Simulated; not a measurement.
Input and output of a self-consistent single point for Li2S (I4mm, 3 atoms in the cell) (unnamed code).

Computed with LDA (PW92), default PAW files made with PBE (plane waves; the unnamed code).

```yaml
crystal:
  lattice:
    - [0.00000, 2.84570, 2.84570]
    - [2.84570, 0.00000, 2.84570]
    - [2.84570, 2.84570, 0.00000]
  atoms:
    - { symbol: Li, position: [0.25000, 0.25000, 0.25000] }
    - { symbol: Li, position: [0.75000, 0.75000, 0.75000] }
    - { symbol: S, position: [0.00878, 0.00878, 0.99122] }
```

Reference input (self-consistent single point, DFT, LDA (PW92), plane waves, default PAW files made with PBE): basis.ecutwfc = 30.9 Ry; kpoints.mp_grid.grid = 8 8 8; hamiltonian.xc = lda; hamiltonian.pseudopotentials = {kind: paw} (the program's default PAW files); scf.occupations.method = fermi_dirac; scf.occupations.width = 0.0007 Ry. This run's input differs from it in these lines:

Input for the unnamed code:
```diff
@@ -13,3 +13,3 @@
   mp_grid:
-    grid: [8, 8, 8]
+    grid: [4, 4, 4]
 hamiltonian:
```

Output, abridged:

```
SCF iter   1: F=—  HF=-1277.026994 eV  |F-HF|=—  |Δ(HF+E_count)|=         —  Δρ=5.84e-3  dr2=8.78e-3  ethr=1.77e-3  ⟨swp⟩=4.1  Hψ=817  notcnv=0
all-band conjugate gradients solve this SCF's bands
preconditioner: auto → none
SCF iter   2: F=—  HF=-1277.017109 eV  |F-HF|=—  |Δ(HF+E_count)|=   9.88e-3  Δρ=2.56e-3  dr2=1.19e-3  ethr=7.32e-5  ⟨swp⟩=2.0  Hψ=364  notcnv=0
SCF iter   3: F=—  HF=-1277.015434 eV  |F-HF|=—  |Δ(HF+E_count)|=   1.68e-3  Δρ=6.16e-4  dr2=3.32e-4  ethr=9.89e-6  ⟨swp⟩=2.0  Hψ=260  notcnv=0
SCF iter   4: F=—  HF=-1277.015323 eV  |F-HF|=—  |Δ(HF+E_count)|=   1.10e-4  Δρ=1.03e-4  dr2=3.16e-6  ethr=2.77e-6  ⟨swp⟩=2.0  Hψ=175  notcnv=0
SCF iter   5: F=—  HF=-1277.015322 eV  |F-HF|=—  |Δ(HF+E_count)|=   1.71e-6  Δρ=1.32e-5  dr2=6.88e-8  ethr=2.63e-8  ⟨swp⟩=2.4  Hψ=198  notcnv=0
SCF iter   6: F=-1277.015322 eV  HF=-1277.015322 eV  |F-HF|=1.51e-10  |Δ(HF+E_count)|=   2.21e-8  Δρ=1.14e-6  dr2=3.05e-10  ethr=5.73e-10  ⟨swp⟩=2.3  Hψ=442  notcnv=0
SCF 1 converged in 6 iterations: F = -1277.015322 eV  dr2 = 3.05e-10
Free energy (F): -1277.015322 eV
Internal energy: -1277.015322 eV  (E = F + TS)
E sigma→0 (E₀):  -1277.015322 eV
Fermi energy:    3.753509 eV
--- Forces (eV/Å), atoms counted from 1 ---
  atom   1  Li    -0.00000000    -0.00000000     0.08678579
  atom   2  Li    -0.00000000     0.00000000     0.08678579
  atom   3  S     -0.00000000     0.00000000    -0.17356834
--- Stress (GPa, compression-positive) ---
       -2.571156       0.000000       0.000000
        0.000000      -2.571156       0.000000
        0.000000       0.000000      -2.606673
  P = ⅓ Tr σ = -2.5830 GPa (-25.830 kbar)
  The stress holds the Pulay correction. Without it, at fixed plane waves, as pw.x and ABINIT print it: P = -2.5894 GPa
```

The run converged in 6 iterations. Against the reference run the free energy rises by 3.0 meV/atom, the pressure moves little (-2.64 to -2.58 GPa), the largest force hardly changes (0.175 to 0.174 eV/Å) and the gap on the mesh moves little (3.161 to 3.155 eV).

The starting cell has typed, rounded lattice constants, without a prior relaxation at this level. Its lattice was rescaled by up to half a per cent. One atom was moved a little off its site on purpose. The unnamed code's pressure includes its estimate of the finite-basis (Pulay) stress.
